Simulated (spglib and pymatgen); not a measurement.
# Yb$_{2}$(Ni$_{7}$B$_{2}$)$_{3}$: a form to analyse

Space group Fm-3m (No. 225); a = b = c = 10.568 Å, α = β = γ = 90.00°

```csv
atom,site,symmetry,x,y,z
Yb,8c,-43m,0.2500,0.2500,0.2500
Ni,4a,m-3m,0.0000,0.0000,0.0000
Ni,32f,.3m,0.3859,0.3859,0.3859
Ni,48h,m.m2,0.0000,0.1685,0.1685
B,24e,4m.m,0.0000,0.0000,0.2714
```

Problem. List the spots of the zero-order Laue zone for the beam along [010].

Solution. one of each Friedel pair, out to 0.60 1/Å (kinematic intensities, thin crystal, no double diffraction; above 0.5 % of the strongest):

| hkl | g (1/Å) | d (Å) | I (%) |
|---|---|---|---|
| 200 | 0.189 | 5.284 | 2.6 |
| 002 | 0.189 | 5.284 | 2.6 |
| 202 | 0.268 | 3.736 | 1.9 |
| 2 0 -2 | 0.268 | 3.736 | 1.9 |
| 402 | 0.423 | 2.363 | 42 |
| 4 0 -2 | 0.423 | 2.363 | 42 |
| 204 | 0.423 | 2.363 | 42 |
| 2 0 -4 | 0.423 | 2.363 | 42 |
| 404 | 0.535 | 1.868 | 100 |
| 4 0 -4 | 0.535 | 1.868 | 100 |
| 600 | 0.568 | 1.761 | 34 |
| 006 | 0.568 | 1.761 | 34 |
| 602 | 0.598 | 1.671 | 9.1 |
| 6 0 -2 | 0.598 | 1.671 | 9.1 |
| 206 | 0.598 | 1.671 | 9.1 |
| 2 0 -6 | 0.598 | 1.671 | 9.1 |

Coordinates from mp-1193375 of the Materials Project (computed, not measured). (spglib and pymatgen; tolerance 0.01 Å.)
